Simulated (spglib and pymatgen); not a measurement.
**CsErZnTe3: one structure**

```yaml
crystal:
  lattice:
    - [2.20839, -8.55626, 0.00000]
    - [2.20839, 8.55626, 0.00000]
    - [0.00000, 0.00000, 11.69019]
  atoms:
    - { symbol: Cs, position: [0.25452, 0.74548, 0.25000] }
    - { symbol: Cs, position: [0.74548, 0.25452, 0.75000] }
    - { symbol: Er, position: [0.00000, 0.00000, 0.50000] }
    - { symbol: Er, position: [0.00000, 0.00000, 0.00000] }
    - { symbol: Zn, position: [0.53954, 0.46046, 0.25000] }
    - { symbol: Zn, position: [0.46046, 0.53954, 0.75000] }
    - { symbol: Te, position: [0.94207, 0.05793, 0.25000] }
    - { symbol: Te, position: [0.05793, 0.94207, 0.75000] }
    - { symbol: Te, position: [0.37977, 0.62023, 0.55569] }
    - { symbol: Te, position: [0.62023, 0.37977, 0.44431] }
    - { symbol: Te, position: [0.62023, 0.37977, 0.05569] }
    - { symbol: Te, position: [0.37977, 0.62023, 0.94431] }
```

Question: Convert this structure to an XYZ file.

Answer: 
```xyz
12
Lattice="2.2084 -8.5563 0.0000 2.2084 8.5563 0.0000 0.0000 0.0000 11.6902" Properties=species:S:1:pos:R:3 pbc="T T T"
Cs     2.2084     4.2008     2.9225
Cs     2.2084    -4.2008     8.7676
Er     0.0000     0.0000     5.8451
Er     0.0000     0.0000     0.0000
Zn     2.2084    -0.6766     2.9225
Zn     2.2084     0.6766     8.7676
Te     2.2084    -7.5649     2.9225
Te     2.2084     7.5649     8.7676
Te     2.2084     2.0574     6.4961
Te     2.2084    -2.0574     5.1941
Te     2.2084    -2.0574     0.6510
Te     2.2084     2.0574    11.0392
```

The structure is the DFT-relaxed one (GGA, GGA+U or r2SCAN) of Materials Project entry mp-569107. By spglib and pymatgen, symprec 0.01 Å.
